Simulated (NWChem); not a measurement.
|  | SMILES | formula | geometry optimised at |
|---|---|---|---|
| A | N[SiH](Cl)Br | SiNH3BrCl | PBE0/def2-SVP |
| B | N[SiH2]S[SiH3] | Si2NH7S | PBE-D3(BJ)/def2-SVP |
| C | [O]=[Cr](=[O])([F])[Cl] | CrO2ClF | PBE0/def2-SVP |
| D | C[O][Zn][NH2] | CH5NOZn | PBE0/def2-SVP |

### Question
Rank by dipole moment, lowest first, as NWChem gives it at BP86/6-31G*. Flexible species stand in one conformer each, which need not be the lowest.

### Answer
C (0.28 D), B (1.15 D), D (2.22 D), A (2.85 D)
